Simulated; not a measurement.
Short convergence ladders for Sr (Fm-3m, 1 atom in the cell)

```xyz
1
Lattice="0.0000 3.0309 3.0309 3.0309 0.0000 3.0309 3.0309 3.0309 0.0000" Properties=species:S:1:pos:R:3 pbc="T T T"
Sr     0.0000     0.0000     0.0000
```

Base method: PBE (plane waves, PAW).

Base settings: basis.ecutwfc = 420 eV; kpoints.mp_grid.grid = 9 9 9; hamiltonian.xc = pbe; hamiltonian.pseudopotentials = {kind: paw} (the program's default PAW files); scf.occupations.method = fermi_dirac; scf.occupations.width = 0.1 eV.

**The width of Gaussian smearing**

In this ladder: kpoints.mp_grid.grid = 15 15 15; scf.occupations.method = gaussian.

Narrow widths need finer meshes than wide ones, so the last steps can hold mesh noise.

| scf.occupations.width | free energy less the last step's (meV/atom) | energy extrapolated to zero width less the last step's (meV/atom) |
|---|---|---|
| 1 eV | -329.80 | -3.41 |
| 0.5 eV | -81.34 | -0.23 |
| 0.3 eV | -29.43 | -1.67 |
| 0.2 eV | -13.34 | -1.29 |
| 0.1 eV | -2.99 | -0.24 |
| 0.05 eV | 0.00 | 0.00 |

Widest scf.occupations.width that holds the energy extrapolated to zero width within 0.5 meV/atom of the last step, with all finer ones: 0.1 eV; the step before is off by 1.3 meV/atom.

Widest scf.occupations.width that holds the free energy within 5 meV/atom: not settled: the last two steps still differ by 3.0 meV/atom, over half the tolerance, so the ladder does not show it.

The extrapolation to zero width removes most of the smearing's effect on the energy.

**The width of cold smearing**

In this ladder: kpoints.mp_grid.grid = 15 15 15; scf.occupations.method = cold.

Narrow widths need finer meshes than wide ones, so the last steps can hold mesh noise.

```csv
scf.occupations.width,free energy less the last step's (meV/atom)
1 eV,-68.45
0.5 eV,-13.30
0.3 eV,-5.96
0.2 eV,-3.16
0.1 eV,-0.64
0.05 eV,0.00
```

Widest scf.occupations.width that holds the free energy within 5 meV/atom of the last step, with all finer ones: 0.2 eV; the step before is off by 6.0 meV/atom.

On the base run: the starting cell has typed, rounded lattice constants, without a prior relaxation at this level. Its lattice was rescaled by up to half a per cent.

Keys are those of the program.
